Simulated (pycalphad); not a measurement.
# Effect of Li content in Mg-Li-Al

CALPHAD calculation (pycalphad, COST 507 light-alloy database (1999)), 1 atm. These are 1990s assessments: newer ones move some temperatures and phases. Amounts are mole fractions of atoms.

```
alloy                        liquidus (°C)  first solid  solidus (°C)  phases at 302 °C
---------------------------  -------------  -----------  ------------  ----------------
Mg-0.01995Li-2.526Al (wt.%)            637       HCP_A3           604       HCP_A3 1.00
Mg-0.03992Li-2.527Al (wt.%)            637       HCP_A3           604       HCP_A3 1.00
Mg-0.07705Li-2.53Al (wt.%)             636       HCP_A3           604       HCP_A3 1.00
Mg-0.1143Li-2.532Al (wt.%)             636       HCP_A3           603       HCP_A3 1.00
Mg-0.232Li-2.539Al (wt.%)              635       HCP_A3           602       HCP_A3 1.00
Mg-0.31Li-2.544Al (wt.%)               635       HCP_A3           601       HCP_A3 1.00
```

HCP_A3 is hcp.
